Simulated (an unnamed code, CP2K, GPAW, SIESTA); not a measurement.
**PdAu₃ (P1, 4 atoms in the cell) computed with different codes at matched settings**

Self-consistent single point.

```
PdAu3
1.0
   -2.05260     2.05260     4.00265
    2.05260    -2.05260     4.00265
    2.05260     2.05260    -4.00265
Pd Au
1 3
Direct
  0.96939   0.00369   0.98641
  0.76710   0.22851   0.49291
  0.26087   0.76775   0.52682
  0.50264   0.50005   0.99385
```

Shared settings, as the unnamed code writes them: kpoints.mp_grid.grid = 5 5 6; scf.occupations.method = gaussian; scf.occupations.width = 0.0037 Ry. Potentials and cutoffs stand in the table.

| code | model | pressure (GPa) | largest force (eV/Å) | cutoff |
|---|---|---|---|---|
| GPAW | LDA (Perdew-Wang 92), GPAW PAW datasets LDA (gpaw-data 1.0.1) | -5.62 | 1.079 | 550 eV |
| unnamed code | LDA (PW92), PAW files made with PBE | -8.40 | 0.967 | 30.9 Ry |
| SIESTA | LDA PW92, numerical atomic orbitals DZP, PseudoDojo LDA standard norm-conserving potentials (rewritten from UPF to PSML) | -10.89 | 1.238 | grid 400 Ry |
| CP2K | LDA (Pade form), GPW, DZVP-MOLOPT-SR-GTH basis, GTH-PADE potentials (GTH_POTENTIALS) | -3.16 | 1.215 | grid 500 Ry |

Size of the force on each atom (eV/Å): Sizes of forces hide their directions.

```tsv
code	Pd1	Au2	Au3	Au4
GPAW	0.928	1.079	0.808	0.198
unnamed code	0.878	0.967	0.721	0.179
SIESTA	1.061	1.238	0.934	0.218
CP2K	1.019	1.215	0.914	0.235
```

On the unnamed code's run: spin-orbit coupling is off. Spin polarisation is off.

The spread over the programs that give each value: pressure within 7.73 GPa; largest force within 0.271 eV/Å.

SIESTA and CP2K use small atom-centred bases, whose incompleteness enters pressures, forces and empty levels differently from a plane-wave cutoff. The unnamed code's pressure is given at a fixed set of plane waves, as the other plane-wave codes print theirs; with its correction for the finite basis it is -8.36 GPa. In the force vectors, SIESTA (by 0.215) and CP2K (by 0.192) lie more than 0.08 eV/Å from the median of the plane-wave programs.

The starting cell comes from a database of computed structures (which also holds hypothetical and non-ambient phases and stackings), without a prior relaxation at this level. Its atoms were displaced at random from the sites of space group no. 139.

Keys are those of the unnamed code.
